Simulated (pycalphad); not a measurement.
# Phase fractions of Zr-14.46Al (at.%)

CALPHAD calculation (pycalphad, COST 507 light-alloy database (1999)), 1 atm. The database dates from 1999; later assessments differ in places, in temperatures and in the compounds included. Phase fractions are per mole of atoms. Kinetics are ignored, which matters at the lower temperatures.

| T (K) | liquid | bcc | ALZR2 | hcp | ALZR3 |
|---|---|---|---|---|---|
| 2000 | 1.000 | - | - | - | - |
| 1900 | 0.831 | 0.169 | - | - | - |
| 1800 | 0.211 | 0.789 | - | - | - |
| 1700 | - | 1.000 | - | - | - |
| 1400 | - | 1.000 | - | - | - |
| 1300 | - | 0.951 | 0.049 | - | - |
| 1200 | - | - | - | [?] | [?] |
| 1100 | - | - | - | 0.677 | 0.323 |
| 1000 | - | - | - | 0.599 | 0.401 |
| 900 | - | - | - | 0.543 | 0.457 |
| 800 | - | - | - | 0.503 | 0.497 |
| 700 | - | - | - | 0.473 | 0.527 |
| 600 | - | - | - | [?] | [?] |
| 500 | - | - | - | 0.436 | 0.564 |

### Question
What belongs in the gaps?

### Answer

- 1200, hcp: 0.797
- 1200, ALZR3: 0.203
- 600, hcp: 0.451
- 600, ALZR3: 0.549

Database names, with the compositions (at.%) that they take in these runs: ALZR2: Zr 67 Al 33; ALZR3: Zr 75 Al 25.
